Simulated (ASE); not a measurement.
SiC (zinc blende; 3C polytype), cell Si32C32, started from the crystal, held near 10 GPa [in the run: it stayed crystalline; mean temperature 2257 K (target 2250 K); density 3.24 g/cm³]. 

**Question.** Sketch as numbers the mass-weighted velocity spectrum (vibrational or phonon density of states, unit area over THz) that the machine-learned potential CHGNet 0.3.0 (ASE) gives.

**Answer.** 
```csv
f (THz),total,C,Si
0.7,0.000,0.000,0.000
2.6,0.000,0.000,0.000
4.5,0.001,0.000,0.000
6.4,0.080,0.021,0.059
8.3,0.022,0.005,0.018
10.2,0.083,0.017,0.066
12.1,0.032,0.005,0.028
14.0,0.030,0.002,0.028
15.9,0.016,0.002,0.014
17.8,0.005,0.003,0.001
19.7,0.052,0.041,0.011
21.6,0.13,0.10,0.026
23.5,0.062,0.053,0.009
25.4,0.005,0.004,0.001
27.3,0.002,0.001,0.001
29.2,0.001,0.001,0.000
31.1,0.002,0.001,0.000
32.9,0.001,0.001,0.000
34.8,0.001,0.001,0.000
36.7,0.001,0.001,0.000
38.6,0.000,0.000,0.000
40.5,0.001,0.001,0.000
42.4,0.002,0.001,0.000
44.3,0.001,0.001,0.000
46.2,0.000,0.000,0.000
```
Each row is the mean over a bin 1.9 THz wide; the run resolves 0.7 THz. So small a cell holds few wavevectors, so the spectrum is spikier than the bulk's.
